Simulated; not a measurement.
CoH, multiplicity 3 (the spin of the measured ground state), most abundant isotopes (58.9332 and 1.0078 u). Constants from fifth-degree fits in 1/R to seven points on the lowest solution found; no spin–orbit coupling, no relativity up to Kr; ω_e x_e and α_e move by some per cent with the fit.

Correlated levels freeze the inner cores; with def2 sets outer-core shells near the valence are correlated too.

Programs: an electronic-structure code.

```json
[
 {"level": "PBE/def2-TZVPP", "r_e (Å)": "1.5188", "ω_e (cm⁻¹)": "1841.1", "ω_e x_e (cm⁻¹)": "32.6", "α_e (cm⁻¹)": "0.220"},
 {"level": "CCSD(T)/def2-TZVPP", "r_e (Å)": "1.5257", "ω_e (cm⁻¹)": "1766.7", "ω_e x_e (cm⁻¹)": "31.9", "α_e (cm⁻¹)": "0.234"}
]
```

Problem. Predict ω_e, ω_e x_e, B_e and the fall in zero-point energy on putting deuterium (2.014102 u) for H, at CCSD(T)/def2-TZVPP.

Solution. 
The curve stays; ρ = √(μ_H/μ_D) = √(0.99088/1.94754) = 0.71329. ω_e scales with ρ: 1260 cm⁻¹; ω_e x_e and B_e with ρ²: 16.2 and 3.719 cm⁻¹. The zero-point energy falls by 249 cm⁻¹, by which D₀ of the deuteride is larger.
